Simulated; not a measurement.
Worked example: self-consistent single point of KCl (I4mm, 2 atoms in the cell) in the unnamed code.

Method of the run: PBE, harder PAW files (source: dft) (plane waves; the unnamed code).

The change in words: lattice scaled by 0.98; basis.ecutwfc: 420 eV → 295 eV; hamiltonian.pseudopotentials: {kind: paw} (the program's default PAW files) → {kind: paw, source: dft}. Reference geometry:
```
CELL_PARAMETERS angstrom
      0.00000     3.13557     3.13557
      3.13557     0.00000     3.13557
      3.13557     3.13557     0.00000
ATOMIC_POSITIONS crystal
  K  0.00797 0.00797 0.99203
  Cl 0.50000 0.50000 0.50000
```

Reference input (self-consistent single point, DFT, PBE, plane waves, default PAW files): basis.ecutwfc = 420 eV; kpoints.mp_grid.grid = 7 7 7; hamiltonian.xc = pbe; hamiltonian.pseudopotentials = {kind: paw} (the program's default PAW files); scf.occupations.method = fermi_dirac; scf.occupations.width = 0.02 eV. This run's input differs from it in these lines:

Input for the unnamed code:
```diff
@@ -3,5 +3,5 @@
   lattice:
-    - [0.00000000, 3.13556500, 3.13556500]
-    - [3.13556500, 0.00000000, 3.13556500]
-    - [3.13556500, 3.13556500, 0.00000000]
+    - [0.00000000, 3.07285400, 3.07285400]
+    - [3.07285400, 0.00000000, 3.07285400]
+    - [3.07285400, 3.07285400, 0.00000000]
   atoms:
@@ -10,3 +10,3 @@
 basis:
-  ecutwfc: 420.0
+  ecutwfc: 295.0
 kpoints:
@@ -18,2 +18,3 @@
     kind: paw
+    source: dft
 scf:
```

The program printed (abridged):

```
SCF iter   1: F=—  HF=-2621.816022 eV  |F-HF|=—  |Δ(HF+E_count)|=         —  Δρ=5.78e-2  dr2=2.72e0  ethr=3.10e-3  ⟨swp⟩=9.0  Hψ=3524  notcnv=0
all-band conjugate gradients solve this SCF's bands
preconditioner: auto → none
SCF iter   2: F=—  HF=-2620.798094 eV  |F-HF|=—  |Δ(HF+E_count)|=    1.02e0  Δρ=2.01e-2  dr2=1.64e-1  ethr=3.10e-3  ⟨swp⟩=3.7  Hψ=1487  notcnv=0
   [... lines left out ...]
SCF iter   5: F=—  HF=-2620.795178 eV  |F-HF|=—  |Δ(HF+E_count)|=   1.33e-3  Δρ=1.35e-4  dr2=1.21e-5  ethr=7.90e-6  ⟨swp⟩=2.2  Hψ=893  notcnv=0
SCF iter   6: F=—  HF=-2620.795180 eV  |F-HF|=—  |Δ(HF+E_count)|=   2.45e-6  Δρ=4.54e-5  dr2=1.57e-6  ethr=7.59e-8  ⟨swp⟩=2.0  Hψ=780  notcnv=0
SCF iter   7: F=—  HF=-2620.795180 eV  |F-HF|=—  |Δ(HF+E_count)|=   5.51e-7  Δρ=1.22e-5  dr2=1.15e-7  ethr=9.79e-9  ⟨swp⟩=2.4  Hψ=692  notcnv=0
SCF iter   8: F=-2620.795180 eV  HF=-2620.795180 eV  |F-HF|=1.80e-9  |Δ(HF+E_count)|=   3.43e-8  Δρ=1.73e-6  dr2=8.27e-10  ethr=6.25e-10  ⟨swp⟩=5.6  Hψ=2298  notcnv=0
SCF 1 converged in 8 iterations: F = -2620.795180 eV  dr2 = 8.27e-10
Free energy (F): -2620.795180 eV
Internal energy: -2620.795180 eV  (E = F + TS)
E sigma→0 (E₀):  -2620.795180 eV
Fermi energy:    4.096219 eV
--- Forces (eV/Å), atoms counted from 1 ---
  atom   1  K     -0.00000000    -0.00000000    -0.09068785
  atom   2  Cl    -0.00000000     0.00000000     0.09069976
--- Stress (GPa, compression-positive) ---
        2.422309       0.000000       0.000000
        0.000000       2.422309       0.000000
        0.000000       0.000000       2.508118
  P = ⅓ Tr σ = 2.4509 GPa (24.509 kbar)
  The stress holds the Pulay correction. Without it, at fixed plane waves, as pw.x and ABINIT print it: P = 1.7191 GPa
```

The run converged in 8 iterations. Against the reference run the pressure goes from 0.98 to 2.45 GPa, the largest force goes from 0.070 to 0.091 eV/Å and the gap on the mesh goes from 5.226 to 5.445 eV.

The starting cell has typed, rounded lattice constants, without a prior relaxation at this level. Its lattice was rescaled by up to half a per cent. One atom was moved a little off its site on purpose. For this run, on top of that: lattice scaled by 0.98. The unnamed code's pressure includes its estimate of the finite-basis (Pulay) stress. Without the estimate this run gives 1.72 GPa. The cutoff lies below the one recommended for these files.
